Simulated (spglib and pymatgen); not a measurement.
```
KAgF3
1.0
    4.31331     0.00000     0.00000
    0.00000     4.31331     0.00000
    0.00000     0.00000     4.31331
K Ag F
1 1 3
Direct
  0.50000   0.50000   0.50000
  0.00000   0.00000   0.00000
  0.00000   0.00000   0.50000
  0.50000   0.00000   0.00000
  0.00000   0.50000   0.00000
```

Task: Compute the reciprocal basis b1, b2, b3 (a_i·b_j = 2π δ_ij).

Result: rows in 1/Å:
```
1.4567  0.0000  0.0000
0.0000  1.4567  0.0000
0.0000  0.0000  1.4567
```

Zone volume 3.091 Å⁻³.

Task: How many irreducible k-points remain of a Γ-centred 10×10×10 mesh, with time reversal?

Result: 56 of 1000.

Coordinates from mp-13819 of the Materials Project (computed, not measured). Analysis: spglib and pymatgen, 0.01 Å.
